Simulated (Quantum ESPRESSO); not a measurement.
**K₂NaBiCl₆: field gradients at the nuclei**

```
CELL_PARAMETERS angstrom
      0.00000     5.44878     5.44878
      5.44878     0.00000     5.44878
      5.44878     5.44878     0.00000
ATOMIC_POSITIONS crystal
  K  0.75000 0.75000 0.75000
  K  0.25000 0.25000 0.25000
  Na 0.50000 0.50000 0.50000
  Bi 0.00000 0.00000 0.00000
  Cl 0.75151 0.24849 0.24849
  Cl 0.24849 0.75151 0.75151
  Cl 0.24849 0.75151 0.24849
  Cl 0.75151 0.24849 0.75151
  Cl 0.24849 0.24849 0.75151
  Cl 0.75151 0.75151 0.24849
```
The cell comes from the Materials Project (a computed structure). It is K2NaBiCl6 in Fm-3m; whether this form has been observed was not checked. Stability against distortions was not tested.

Principal values are ordered |Vxx| ≤ |Vyy| ≤ |Vzz|, η = (Vxx − Vyy)/Vzz, and C_Q = eQVzz/h is given by its size. Cores are frozen. Against all-electron runs on small test molecules, this scheme's |Vzz| missed by −3 to −9 % on Cl. Static lattice: thermal averaging is not included.

Quadrupole moments taken as inputs (sizes, barn, from the tables of PySCF and pymatgen): ³⁹K 0.0585, ²³Na 0.104, ²⁰⁹Bi 0.516, ³⁵Cl 0.0817.

Problem. What do the calculations give at each independent site (field gradients by a PBE PAW density (pw.x of a modified build of Quantum ESPRESSO, JTH datasets) with the all-electron reconstruction of Petrilli and co-workers, 30 Ha, k-mesh 4×4×4 through Γ)?

Solution. 
```csv
site,site symmetry,Vzz (10²¹ V/m²),η_Q,∣C_Q∣ (MHz)
"K (atoms 1, 2)",-43m,0,–,0 (³⁹K)
Na (atom 3),m-3m,0,–,0 (²³Na)
Bi (atom 4),m-3m,0,–,0 (²⁰⁹Bi)
"Cl (atoms 5, 6, 7, 8, 9, 10)",4mm,8.99,0.00,17.8 (³⁵Cl)
```
